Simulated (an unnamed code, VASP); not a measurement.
# Cross-check of MoWSe2S2 (2H-WSSe under 2H-MoSSe, AC) between VASP and the unnamed code, part 2 of 2

Wanted: the spread between two codes on one cell, functional and k mesh. Of the first pair: The structure shown is the start of the unnamed-code relaxation below; VASP solves that cell, so the two are compared at the walk's first step.

VASP 6.6.1 and the unnamed code.

So far: Set-up; the unnamed code: relaxation, PBE with D3(BJ).

**3. VASP: single point, PBE with D3(BJ), start cell, pair 1**

Level of this step: PBE with D3(BJ), no spin polarisation; plane waves and PAW (Se, W, S, Mo_sv) (VASP).

The same cell, functional, mesh and smearing now go to VASP, with its own data sets.

Lines of VASP's logs that name or quote its potential files are left out.

Input file INCAR:

```
SYSTEM = MoWSe2S2
PREC = Accurate
ENCUT = 520
EDIFF = 1E-06
NELM = 120
ISMEAR = -1
SIGMA = 0.05
LREAL = .FALSE.
ALGO = Normal
GGA = PE
IVDW = 12
NBANDS = 28
LASPH = .TRUE.
LORBIT = 11
LWAVE = .FALSE.
LCHARG = .FALSE.
ISIF = 2
LDIPOL = .TRUE.
IDIPOL = 3
DIPOL = 0.5 0.5 0.502
LVHAR = .TRUE.
GGA_COMPAT = .FALSE.
EFERMI = MIDGAP
NELMDL = -8
KPAR = 2
```

Input file POSCAR:

```
MoWSe2S2
1.0
    3.2500000000      0.0000000000      0.0000000000
   -1.6250000000      2.8145830000      0.0000000000
    0.0000000000      0.0000000000     51.0478840000
Se W S Mo
2 1 2 1
Direct
    0.3333332149      0.6666664298      0.4015837366
    0.0000000000      0.0000000000      0.5319478668
    0.0000000000      0.0000000000      0.4390136915
    0.3333332149      0.6666664298      0.4722000426
    0.0000000000      0.0000000000      0.5984162634
    0.6666666075      0.3333332149      0.5673739190
```

Input file KPOINTS:

```
Automatic mesh
0
Gamma
12 12 1
0 0 0
```

The projector-augmented-wave data sets are Se, W, S and Mo_sv (PBE family, release 64).

Launch:

```bash
$ mpirun -np 2 vasp_std
```

Numbers of over 12 decimals in the logs are rounded to 6 here.

The log of the run:

```text
[banner, memory and clock lines left out]
running    2 mpi-ranks, on    1 nodes
 distrk:  each k-point on    1 cores,    2 groups
 distr:  one band on    1 cores,    1 groups

 POSCAR found type information on POSCAR SeW S Mo
 POSCAR found :  4 types and       6 ions
 LDA part: xc-table for (Slater+PW92), standard interpolation
|                                                                             |
|           W    W    AA    RRRRR   N    N  II  N    N   GGGG   !!!           |
|           W    W   A  A   R    R  NN   N  II  NN   N  G    G  !!!           |
|           W    W  A    A  R    R  N N  N  II  N N  N  G       !!!           |
|           W WW W  AAAAAA  RRRRR   N  N N  II  N  N N  G  GGG   !            |
|           WW  WW  A    A  R   R   N   NN  II  N   NN  G    G                |
|           W    W  A    A  R    R  N    N  II  N    N   GGGG   !!!           |
|                                                                             |
|     One of the lattice vectors is very long (>50 A), but AMIN is rather     |
|     large. This can spoil convergence since charge sloshing might occur     |
|     along the long lattice vector. If problems with convergence are         |
|     observed, try to decrease AMIN to a smaller value (e.g. 0.01).          |
|     Note: This warning only applies if the self-consistency cycle is        |
|     used.                                                                   |
|                                                                             |

 POSCAR, INCAR and KPOINTS ok, starting setup
 FFT: planning ... GRIDC
 FFT: planning ... GRID_SOFT
 FFT: planning ... GRID
 WAVECAR not read
 entering main loop
       N       E                     dE             d eps       ncg     rms          rms(c)
DAV:   1     0.312371427965E+03    0.31237E+03   -0.18379E+04  1368   0.117E+03
DAV:   2    -0.617994217417E+01   -0.31855E+03   -0.31127E+03  1560   0.236E+02
DAV:   3    -0.447657531534E+02   -0.38586E+02   -0.38322E+02  1308   0.811E+01
DAV:   4    -0.457817058818E+02   -0.10160E+01   -0.10071E+01  1480   0.144E+01
DAV:   5    -0.458085335309E+02   -0.26828E-01   -0.26777E-01  1600   0.223E+00
DAV:   6    -0.458090696542E+02   -0.53612E-03   -0.53587E-03  1484   0.324E-01
DAV:   7    -0.458090927250E+02   -0.23071E-04   -0.23066E-04  1628   0.590E-02
DAV:   8    -0.458090938666E+02   -0.11416E-05   -0.11414E-05  1336   0.114E-02    0.265E+01
DAV:   9    -0.438434983083E+02    0.19656E+01   -0.19200E+01  1416   0.222E+01    0.115E+01
DAV:  10    -0.435209097808E+02    0.32259E+00   -0.11911E+01  1368   0.181E+01    0.758E+00
DAV:  11    -0.429305552187E+02    0.59035E+00   -0.26148E+00  1344   0.916E+00    0.206E+00
DAV:  12    -0.429160245006E+02    0.14531E-01   -0.33286E-01  1568   0.415E+00    0.770E-01
DAV:  13    -0.429134019721E+02    0.26225E-02   -0.68010E-02  1420   0.165E+00    0.523E-01
DAV:  14    -0.429111256729E+02    0.22763E-02   -0.16930E-02  1452   0.650E-01    0.283E-01
[...]
DAV:  24    -0.429106628754E+02   -0.34331E-04   -0.88292E-07   924   0.348E-03    0.208E-03
DAV:  25    -0.429106791231E+02   -0.16248E-04   -0.35377E-07   872   0.230E-03    0.145E-03
DAV:  26    -0.429106977511E+02   -0.18628E-04   -0.32348E-07   852   0.207E-03    0.101E-03
DAV:  27    -0.429107055564E+02   -0.78054E-05   -0.25511E-07   860   0.138E-03    0.844E-04
DAV:  28    -0.429107089744E+02   -0.34179E-05   -0.43915E-08   684   0.750E-04    0.525E-04
DAV:  29    -0.429107115863E+02   -0.26119E-05   -0.35501E-08   716   0.534E-04    0.288E-04
DAV:  30    -0.429107135641E+02   -0.19778E-05   -0.61013E-08   736   0.653E-04    0.142E-04
DAV:  31    -0.429107139613E+02   -0.39719E-06   -0.66578E-09   624   0.318E-04
   1 F= -.45110810E+02 E0= -.45110794E+02  d E =-.315959E-04
```

From OUTCAR (step 3):

```text
ion  position               nearest neighbor table
   1  0.333  0.667  0.402-   3 2.68   3 2.68   3 2.68
   2  0.000  0.000  0.532-   6 2.61   6 2.61   6 2.61
   3  0.000  0.000  0.439-   4 2.53   4 2.53   4 2.53   1 2.68   1 2.68   1 2.68
   4  0.333  0.667  0.472-   3 2.53   3 2.53   3 2.53
   5  0.000  0.000  0.598-   6 2.46   6 2.46   6 2.46
   6  0.667  0.333  0.567-   5 2.46   5 2.46   5 2.46   2 2.61   2 2.61   2 2.61

  LATTYP: Found a hexagonal cell.
 ALAT       =     3.2500000000
 C/A-ratio  =    15.7070412308

 Subroutine GETGRP returns: Found  6 space group operations
 (whereof  6 operations were pure point group operations)

The static configuration has the point symmetry C_3v.

 Found     19 irreducible k-points:

   k-points           NKPTS =     19   k-points in BZ     NKDIM =     19   number of bands    NBANDS=     28

   dimension x,y,z NGX =    24 NGY =   24 NGZ =  384
   dimension x,y,z NGXF=    48 NGYF=   48 NGZF=  768

   ENCUT  =  520.0 eV  38.22 Ry    6.18 a.u.   6.04  6.04 94.92*2*pi/ulx,y,z

   NELECT =      44.0000    total number of electrons

 k-points in reciprocal lattice and weights: Automatic mesh
   0.00000000  0.00000000  0.00000000       0.007
   0.08333333  0.00000000  0.00000000       0.042
   0.16666667  0.00000000  0.00000000       0.042
   0.25000000  0.00000000  0.00000000       0.042
   0.33333333  0.00000000  0.00000000       0.042
   0.41666667  0.00000000  0.00000000       0.042
   0.50000000  0.00000000  0.00000000       0.021
   0.08333333  0.08333333  0.00000000       0.042
   0.16666667  0.08333333  0.00000000       0.083
[...]
0.33333333  0.25000000  0.00000000       0.083
   0.33333333  0.33333333  0.00000000       0.014

 dipolmoment           0.000000      0.000000      0.074309 electrons x Angstroem

 average (electrostatic) potential at core
       1 -61.0952       2 -60.5681       3 -48.9032       4 -94.3250       5 -93.6910
       6 -84.1175

 E-fermi :  -2.0610

 k-point     1 :       0.0000    0.0000    0.0000
  band No.  band energies     occupation
    ...
     18      -3.4732      2.00000
     19      -3.3255      2.00000
     20      -3.3255      2.00000
     21      -3.1809      2.00000
     22      -2.5437      1.99987
     23      -0.3015      0.00000
     24      -0.3015      0.00000
     25      -0.0369      0.00000
     26      -0.0369      0.00000
     27       0.2925      0.00000
    ...

 k-point     2 :       0.0833    0.0000    0.0000
  band No.  band energies     occupation
    ...
     18      -3.6043      2.00000
     19      -3.5116      2.00000
     20      -3.4465      2.00000
     21      -3.0818      2.00000
     22      -2.6024      1.99996
     23      -0.6038      0.00000
     24      -0.3645      0.00000
     25      -0.2765      0.00000
     26       0.0585      0.00000
     27       0.0641      0.00000
    ...

 k-point     3 :       0.1667    0.0000    0.0000
  band No.  band energies     occupation
    ...
     18      -3.8007      2.00000
     19      -3.7625      2.00000
     20      -3.6342      2.00000
     21      -3.2997      2.00000
     22      -2.8018      2.00000
     23      -1.2212      0.00000
     24      -0.5709      0.00000
     25      -0.5615      0.00000
     26      -0.2264      0.00000
     27       0.0128      0.00000
    ...

 Edisp (eV)   -2.20010

  Total      -6.38845    -6.38846   -14.45923     0.00000    -0.00000     0.00000
  in kB     -21.91953   -21.91954   -49.61129     0.00000    -0.00000     0.00000
  external pressure =      -31.15 kB  Pullay stress =        0.00 kB

  energy-cutoff  :      520.00
  volume of cell :      466.96
      direct lattice vectors                 reciprocal lattice vectors
     3.250000000  0.000000000  0.000000000     0.307692308  0.177646209  0.000000000
    -1.625000000  2.814583000  0.000000000     0.000000000  0.355292418  0.000000000
     0.000000000  0.000000000 51.047884000     0.000000000  0.000000000  0.019589451

 POSITION                                       TOTAL-FORCE (eV/Angst)
 -----------------------------------------------------------------------------------
      0.00000      1.87639     20.50000        -0.000000     -0.000000      2.770985
      0.00000      0.00000     27.15481        -0.000000     -0.000000      1.506919
      0.00000      0.00000     22.41072        -0.000000     -0.000000     -0.145250
      0.00000      1.87639     24.10481        -0.000000      0.000000     -2.582088
      0.00000      0.00000     30.54788        -0.000000     -0.000000     -1.102664
      1.62500      0.93819     28.96324         0.000000     -0.000000     -0.447902
 -----------------------------------------------------------------------------------
    total drift:                               -0.000000      0.001226     -0.000110

  FREE ENERGIE OF THE ION-ELECTRON SYSTEM (eV)
  ---------------------------------------------------
  free  energy   TOTEN  =       -45.1108095092 eV

  energy  without entropy=      -45.1107779133  energy(sigma->0) =      -45.11079371

 vacuum level on the upper side and lower side of the slab         3.501         2.031

 total charge
# of ion       s       p       d       tot
------------------------------------------
    1        1.482   2.263   0.049   3.793
    2        1.484   2.284   0.054   3.821
    3        0.494   0.540   3.945   4.979
    4        1.365   2.280   0.000   3.645
    5        1.362   2.308   0.000   3.670
    6        2.264   6.175   3.846  12.285
--------------------------------------------------
tot          8.450  15.850   7.893  32.193

[... 3 further parts left out ...]
```

This run has no spin polarisation, so a moment on W and Mo, if there is one, isn't seen. The data set W keeps the semicore shell frozen, which is cheaper and a little less accurate.

**4. Comparison**

Known differences besides the potentials themselves: the unnamed code cuts the interaction across the vacuum, VASP repeats the sheet with a dipole correction (LDIPOL); the data sets hold 72 valence electrons in the unnamed code (on its default PAW (the set named soft_2) files) and 44 in VASP; the cutoff is 420 eV in the unnamed code and 520 eV in VASP. Total energies have different zeros and are not compared.

Forces (eV/Å; atoms numbered as in POSCAR):

```tsv
atom	unnamed code x, y, z	VASP x, y, z
Se1	0.000, 0.000, 2.708	0.000, 0.000, 2.771
Se2	0.000, 0.000, 1.532	0.000, 0.000, 1.507
W3	0.000, 0.000, -0.174	0.000, 0.000, -0.145
S4	0.000, 0.000, -2.491	0.000, 0.000, -2.582
S5	0.000, 0.000, -1.097	0.000, 0.000, -1.103
Mo6	0.000, 0.000, -0.479	0.000, 0.000, -0.448
```

The forces differ by 29 meV/Å r.m.s., which is 2.9 % of the r.m.s. force of 1.002 eV/Å (both taken over all components). Where the cell holds vacuum, a pressure given here is an average over it and none of the material.

**5. The unnamed code: relaxation, PBE with D3(BJ)**

This run makes the geometry at which the two programs are then compared.

The structure compared here is the end of the unnamed-code relaxation.

This is the run of step 2 again, met here at its other cell.

**6. VASP: single point, PBE with D3(BJ), relaxed cell, pair 2**

The same cell, functional, mesh and smearing now go to VASP, with its own data sets.

INCAR is that of step 3.

Input file POSCAR:

```
MoWSe2S2
1.0
    3.2182904566      0.0000000000      0.0000000000
   -1.6091452283      2.7871212922      0.0000000000
    0.0000000000      0.0000000000     51.0478841844
Se W S Mo
2 1 2 1
Direct
    0.3333333333      0.6666666667      0.4081266366
    0.0000000000      0.0000000000      0.5305947245
    0.0000000000      0.0000000000      0.4417944169
    0.3333333333      0.6666666667      0.4719891085
    0.0000000000      0.0000000000      0.5940347318
    0.6666666667      0.3333333333      0.5639958907
```

KPOINTS is that of step 3.

Launch:

```bash
$ mpirun -np 2 vasp_std
```

The log of the run:

```text
[banner, memory and clock lines left out]
running    2 mpi-ranks, on    1 nodes
[...]
LDA part: xc-table for (Slater+PW92), standard interpolation
 [... a notice as in an earlier step ...]

 POSCAR, INCAR and KPOINTS ok, starting setup
[...]
entering main loop
       N       E                     dE             d eps       ncg     rms          rms(c)
DAV:   1     0.324794019139E+03    0.32479E+03   -0.18649E+04  1368   0.117E+03
DAV:   2    -0.729738515477E+01   -0.33209E+03   -0.32410E+03  1560   0.240E+02
DAV:   3    -0.449988512179E+02   -0.37701E+02   -0.37487E+02  1292   0.821E+01
DAV:   4    -0.459337324692E+02   -0.93488E+00   -0.92739E+00  1452   0.141E+01
[...]
DAV:  26    -0.434752948811E+02   -0.62237E-05   -0.12617E-07   776   0.823E-04    0.472E-04
DAV:  27    -0.434752981440E+02   -0.32629E-05   -0.69718E-08   716   0.714E-04    0.173E-04
DAV:  28    -0.434752988787E+02   -0.73464E-06   -0.59972E-09   608   0.276E-04
   1 F= -.45812299E+02 E0= -.45812298E+02  d E =-.174448E-05
```

From OUTCAR (step 6):

```text
 Edisp (eV)   -2.33700

  Total      -0.17862    -0.17862    -0.14872     0.00000    -0.00000     0.00000
  in kB      -0.62499    -0.62499    -0.52038     0.00000    -0.00000     0.00000
  external pressure =       -0.59 kB  Pullay stress =        0.00 kB

 POSITION                                       TOTAL-FORCE (eV/Angst)
 -----------------------------------------------------------------------------------
     -0.00000      1.85808     20.83400        -0.000000     -0.000000      0.042388
      0.00000      0.00000     27.08574        -0.000000     -0.000000     -0.036092
      0.00000      0.00000     22.55267        -0.000000     -0.000000      0.018149
     -0.00000      1.85808     24.09405         0.000000     -0.000000     -0.060879
      0.00000      0.00000     30.32422         0.000000     -0.000000     -0.009325
      1.60915      0.92904     28.79080         0.000000      0.000000      0.045760
 -----------------------------------------------------------------------------------
    total drift:                               -0.000000     -0.000000     -0.000258

  FREE ENERGIE OF THE ION-ELECTRON SYSTEM (eV)
  ---------------------------------------------------
  free  energy   TOTEN  =       -45.8122989506 eV

  energy  without entropy=      -45.8122972062  energy(sigma->0) =      -45.81229808

[... 1 part as in an earlier step ...]

[... 2 further parts left out ...]
[key lines of the parts left out:]
E-fermi :  -1.7649
```

**7. Side by side**

What differs besides the data sets and the points named for the pairs above, as far as they apply: the data sets hold 72 valence electrons in the unnamed code (on its default PAW (the set named soft_2) files) and 44 in VASP. Total energies have different zeros and are not compared.

Both answers:

```tsv
quantity	unnamed code	VASP	difference
gap on the k mesh (eV)	1.032	1.044	-0.012
```

Forces (eV/Å; atoms numbered as in POSCAR):

```tsv
atom	unnamed code x, y, z	VASP x, y, z
Se1	0.000, 0.000, 0.001	0.000, 0.000, 0.042
Se2	0.000, 0.000, 0.000	0.000, 0.000, -0.036
W3	0.000, 0.000, 0.000	0.000, 0.000, 0.018
S4	0.000, 0.000, -0.001	0.000, 0.000, -0.061
S5	0.000, 0.000, 0.000	0.000, 0.000, -0.009
Mo6	0.000, 0.000, 0.000	0.000, 0.000, 0.046
```

The forces differ by 22 meV/Å r.m.s., where the r.m.s. force is 0.000 eV/Å in the unnamed code and 0.023 eV/Å in VASP: the atoms lie near their places of rest in the unnamed code, so a percentage would say little (all taken over all components). A gap on the mesh is an upper bound, since the band edges may lie between its points; neither run holds spin-orbit coupling, which can move the band edges of a compound of W. Where the cell holds vacuum, a pressure given here is an average over it and none of the material.

**8. Outcome**

```yaml
r_m_s_force_difference_single_point_pbe_with_d3_bj_start_cell_pair_1: 2.9 % of the r.m.s. force
r_m_s_force_difference_single_point_pbe_with_d3_bj_relaxed_cell_pair_2: 22 meV/Å
```

The r.m.s. force difference is 22 meV/Å (single point, PBE with D3(BJ), relaxed cell, pair 2), beyond the 12 meV/Å picked in this series as the mark of a large difference. The data sets hold unlike numbers of valence electrons (72 in the unnamed code and 44 in VASP), so part of the differences may come from the potentials. What causes the difference of the single point, PBE with D3(BJ), relaxed cell, pair 2 pair stays open here. How closely two codes agree says nothing of how well the functional describes the real material.

[Lines on the potential files, build, host, timing and source positions are cut from VASP's logs without a mark.]

[Logs are printed without paths, hosts, clocks, repeated set-up lines and the standing remarks that a program may print on its own settings, such as how far it seeks lower states.]

[Hosts, paths, dates, database ids (printed as entryN), source tags and the programs' standing remarks are cut or masked in the printed files.]

[VASP runs that did not converge can be left out without a line of their own.]
